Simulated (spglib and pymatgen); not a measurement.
Space group P4/nmm, origin choice 1 (No. 129); a = b = 3.715 Å, c = 5.920 Å, α = β = γ = 90.00°

```csv
atom,site,symmetry,x,y,z
Mn,2c,4mm,0.5000,0.0000,0.3221
Fe,2a,-4m2,0.0000,0.0000,0.0000
As,2c,4mm,0.0000,0.5000,0.2513
```

**Question.** How many optical modes are there at Γ, of which symmetry, and which show in IR and Raman spectra?

**Answer.** Point group 4/mmm, 6 atoms in the primitive cell, 18 modes. Γ = 2A1g + B1g + 3Eg + 3A2u + 3Eu. Acoustic: A2u + Eu. IR active: 2A2u + 2Eu. Raman active: 2A1g + B1g + 3Eg. Silent: none. (Labels as in phonopy's character tables, standard setting.)

**Question.** Which tensor components does the point group allow?

**Answer.** 
- Point group: 4/mmm
- Centre of inversion: yes
- Chiral (Sohncke) group: no
- Spontaneous polarisation: forbidden
- Dielectric tensor: 2 independent; non-zero ε11, ε22, ε33
- Piezoelectric tensor: all zero
- Elastic tensor: 6 independent; non-zero C11, C12, C13, C22, C23, C33, C44, C55, C66

(Cartesian frame: a along x, b in the xy plane; Voigt indices.)

The structure is the DFT-relaxed one (GGA, GGA+U or r2SCAN) of Materials Project entry mp-505803. By spglib and pymatgen, symprec 0.01 Å.
